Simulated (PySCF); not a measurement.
H4Si2, SMILES [SiH2]=[SiH2] (connectivity only; charge and spin as stated), charge +1, multiplicity 2.

The structure is a stationary point at TPSSh-D3(BJ)/def2-TZVP. The spin state was assumed, not searched.

All values below come from TPSSh-D3(BJ)/def2-TZVP (PySCF).

Frequencies are harmonic and unscaled.

| mode | ν (cm⁻¹) | IR (km/mol) | moving atoms (share of kinetic energy) |
|---|---|---|---|
| 1 | 357 | 11.1 | H 98 % |
| 2 | 371 | 0.0 | H 100 % |
| 3 | 371 | 0.0 | H 84 %, Si 16 % |
| 4 | 515 | 0.0 | Si 91 %, H 9 % |
| 5 | 536 | 16.2 | H 93 % |
| 6 | 605 | 0.0 | H 83 %, Si 17 % |
| 7 | 864 | 113.8 | H 95 % |
| 8 | 947 | 0.0 | H 93 % |
| 9 | 2298 | 0.0 | H 98 % |
| 10 | 2299 | 0.1 | H 98 % |
| 11 | 2340 | 0.0 | H 95 % |
| 12 | 2347 | 0.8 | H 95 % |
